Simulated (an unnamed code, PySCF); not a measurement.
Gas-phase reaction (SMILES): C[Si](F)(F)F [trifluoro(methyl)silane] + [H][H] (H2) -> F[SiH](F)F + C (CH4); hydrogen cleaves one Si-C bond, a model of a ligand-exchange step.

Structures are relaxed separately at B3LYP-D3(BJ)/def2-TZVP in the unnamed code. Correlated levels leave the core frozen unless marked. Spin-orbit coupling is left out. No relativistic terms. CBS(X,Y): correlation extrapolated as X^-3; Hartree-Fock from the larger set. Thermal terms are rigid-rotor harmonic-oscillator values from B3LYP-D3(BJ) frequencies (unnamed code or PySCF) at 298.15 K and 1 atm. 1 Eh = 627.5095 kcal/mol.

```csv
species,"E, CCSD(T)/CBS(cc-pV(T+d)Z,cc-pV(Q+d)Z) (unnamed code) (Eh)","E, PBE-D3(BJ)/def2-TZVPD (unnamed code + dftd3) (Eh)",H - E (Eh)
C[Si](F)(F)F,-628.53726,-628.83889,0.05319
[H][H] (H2),-1.17450,-1.16598,0.01336
F[SiH](F)F,-589.25692,-589.54280,0.02314
C (CH4),-40.45816,-40.46420,0.04840
```

Question: Work out ΔE and ΔH at 298.15 K at the first level, then ΔH at the second.

Answer: 
1. ΔE = [(-589.25692) + (-40.45816)] - [(-628.53726) + (-1.17450)] = -0.00332 Eh = -2.1 kcal/mol at CCSD(T)/CBS(cc-pV(T+d)Z,cc-pV(Q+d)Z).
2. The terms H - E add up to 0.00499 Eh, so ΔH = (-0.00332 + (0.00499))×627.5095 = 1.0 kcal/mol.
3. At PBE-D3(BJ)/def2-TZVPD the same steps give ΔE = -1.3 and ΔH = 1.8 kcal/mol, a shift of +0.8 from the first level.
4. These values are not checked against measurement here, since the tables used lack a sound gas-phase enthalpy of formation for at least one species.
